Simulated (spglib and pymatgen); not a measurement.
Simulated powder pattern, Fe Kα, λ = 1.93735 Å (kinematic, ideal powder, no thermal factors, no anomalous dispersion; the 14 strongest lines at most, above 1 %, up to 2θ = 90°):

```tsv
2θ (°)	I/Imax (%)
12.45	33
13.81	50
20.76	100
21.24	54
21.32	75
21.34	84
23.17	65
24.41	30
25.05	65
28.42	50
29.27	57
32.23	33
41.09	40
52.83	29
```

### Question
To which candidate does the pattern belong?
A. TeWCl9, P-1 (No. 2), a = 6.4975 Å, b = 9.3438 Å, c = 11.3886 Å, α = 73.27°, β = 74.01°, γ = 88.48°
B. Te8RuCl2, C2/c (No. 15), a = 9.3427 Å, b = 14.6804 Å, c = 10.7015 Å, α = γ = 90.00°, β = 113.31°
C. Te6IrCl3, R-3c, hexagonal axes (No. 167), a = b = 14.6648 Å, c = 9.8071 Å, α = β = 90.00°, γ = 120.00°
D. Re(TeCl2)2, I-4 (No. 82), a = b = 11.2030 Å, c = 14.2914 Å, α = β = γ = 90.00°

### Answer
A, TeWCl9, P-1 (No. 2), a = 6.4975 Å, b = 9.3438 Å, c = 11.3886 Å, α = 73.27°, β = 74.01°, γ = 88.48°

Other candidates: Re(TeCl2)2, DFT-relaxed, Materials Project mp-1193652; Te6IrCl3, DFT-relaxed, Materials Project mp-1105647; Te8RuCl2, DFT-relaxed, Materials Project mp-1191663.

Structure: Materials Project mp-669325, relaxed with DFT. (spglib and pymatgen; tolerance 0.01 Å.)
